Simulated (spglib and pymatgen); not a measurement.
**Ba2PrTaO6: one structure**

```
Ba2PrTaO6
1.0
    0.00000     4.36745     4.36745
    4.36745     0.00000     4.36745
    4.36745     4.36745     0.00000
Ba Pr Ta O
2 1 1 6
Direct
  0.25000   0.25000   0.25000
  0.75000   0.75000   0.75000
  0.50000   0.50000   0.50000
  0.00000   0.00000   0.00000
  0.76968   0.23032   0.23032
  0.23032   0.76968   0.76968
  0.23032   0.76968   0.23032
  0.76968   0.23032   0.76968
  0.23032   0.23032   0.76968
  0.76968   0.76968   0.23032
```

Give the reciprocal lattice vectors (with 2π) and the volume of the Brillouin zone.

rows in 1/Å:
```
-0.7193   0.7193   0.7193
 0.7193  -0.7193   0.7193
 0.7193   0.7193  -0.7193
```

Zone volume 1.489 Å⁻³.

Reduce the Γ-centred 6×6×6 Monkhorst–Pack mesh by symmetry and time reversal: how many points are left?

16 of 216.

Coordinates from mp-1205670 of the Materials Project (computed, not measured). Analysis: spglib and pymatgen, 0.01 Å.
